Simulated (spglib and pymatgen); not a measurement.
```cif
data_Ni24Pr12Si8
_chemical_formula_sum 'Pr12 Si8 Ni24'
_space_group_name_H-M_alt 'Im-3m'
_space_group_IT_number 229
_space_group_name_Hall '-I 4 2 3'
_cell_length_a 8.94780
_cell_length_b 8.94780
_cell_length_c 8.94780
_cell_angle_alpha 90.000
_cell_angle_beta 90.000
_cell_angle_gamma 90.000
loop_
_atom_site_label
_atom_site_type_symbol
_atom_site_symmetry_multiplicity
_atom_site_Wyckoff_symbol
_atom_site_fract_x
_atom_site_fract_y
_atom_site_fract_z
_atom_site_occupancy
Pr1 Pr 12 e 0.00000 0.00000 0.28341 1
Si1 Si 8 c 0.25000 0.25000 0.25000 1
Ni1 Ni 24 h 0.00000 0.33071 0.33071 1
```

**Question.** List the strongest reflections for Fe Kα radiation (λ = 1.93735 Å).

**Answer.** Simulated powder pattern, Fe Kα, λ = 1.93735 Å (kinematic, ideal powder, no thermal factors, no anomalous dispersion; the 30 strongest lines at most, above 1 %, up to 2θ = 90°):

```
2θ (°)  d (Å)  I/Imax (%)          hkl
------  -----  ----------  -----------
25.01   4.474         5.3        (200)
30.76   3.653          14        (211)
35.66   3.164          16        (220)
40.04   2.830          37        (310)
44.05   2.583          27        (222)
47.79   2.391          35        (321)
51.32   2.237          23        (400)
54.68   2.109         100  (330)+(411)
67.01   1.755         4.0  (510)+(431)
72.73   1.634          10        (521)
75.53   1.582         6.9        (440)
78.28   1.535          12  (433)+(530)
81.02   1.491          11  (600)+(442)
83.73   1.452          22  (532)+(611)
```

Coordinates from mp-1191765 of the Materials Project (computed, not measured). By spglib and pymatgen, symprec 0.01 Å.
